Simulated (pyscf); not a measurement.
Thermochemistry of product channels of HO–Ga [singlet] + hydrogen fluoride (HF) on the singlet surface, in kJ/mol, from ωB97M-D3(BJ)/def2-TZVP energies (ideal gas, 1 atm, RRHO with modes under 100 cm⁻¹ raised to 100, one conformer, R ln 2 for rigid chiral ones). PySCF, gas phase, ωB97X-D3(BJ)/def2-SVP geometries.

```
products                    ΔE  ΔH(298 K)  ΔG(298 K)  ΔG(1200 K)
----------------------  ------  ---------  ---------  ----------
O=Ga–F + hydrogen (H₂)  +173.9     +159.2     +169.8         ___
HO–GaH–F                 -96.0      -96.7      -56.9         ___
```

### Question
Some entries are withheld; supply them.

### Answer

- O=Ga–F + hydrogen (H₂), ΔG(1200 K): +195.4
- HO–GaH–F, ΔG(1200 K): +61.1

The channel to HO–GaH–F turns unfavourable between 298 and 1200 K (ΔG from -56.9 kJ/mol to +61.1 kJ/mol).

These are energies of the channels, which say nothing of barriers. Elements up to Kr have no core potential and no relativistic terms here.
